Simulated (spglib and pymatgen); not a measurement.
Film: YSi2Rh3, Imma (No. 74), a = 7.1361 Å, b = 9.5742 Å, c = 5.5260 Å, α = β = γ = 90.00°.

Substrate: Cu, Fm-3m (No. 225), a = b = c = 3.5774 Å, α = β = γ = 90.00°; face (110).

Find a small coincidence cell for low-index faces of YSi2Rh3 on Cu (110), and its misfit.

Several could match; the one computed here: lattice matching after Zur and McGill, cells up to 250 Å², about 3 % in length and 1 % in angle, strain as put on the film; geometry alone, chemistry at the interface ignored.

```csv
film face,film meshes,substrate meshes,area (Å²),side 1 (Å),side 2 (Å),angle (°),strain 1 (%),strain 2 (%)
(100),none,–,–,–,–,–,–,–
(010),4,18,162.9,7.15,22.77,90.0,+0.3,+3.0
(001),none,–,–,–,–,–,–,–
(110),5,19,171.9,10.43,16.59,83.6,+2.1,+1.9
```

Cu: Coordinates from mp-30 of the Materials Project (computed, not measured).

Structure: Materials Project mp-1102541, relaxed with DFT. Worked out with spglib and pymatgen to 0.01 Å.
